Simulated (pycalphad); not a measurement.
CALPHAD calculation (pycalphad, COST 507 light-alloy database (1999)), 1 atm. The data set is of 1999 and partly superseded.

# Al-13.5Zn-0.45Sn (at.%): equilibrium cooling sequence

```csv
T (°C),phases above,phases below
609.7,LIQUID,FCC_A1 + LIQUID
273.5,FCC_A1 + LIQUID,FCC_A1 + HCP_ZN + LIQUID
197.6,FCC_A1 + HCP_ZN + LIQUID,BCT_A5 + FCC_A1 + HCP_ZN
```

Changes were sought between steps of 20 K, so a narrower field can be missed.

FCC_A1 is fcc; HCP_ZN is hcp (Zn); BCT_A5 is bct (Sn).
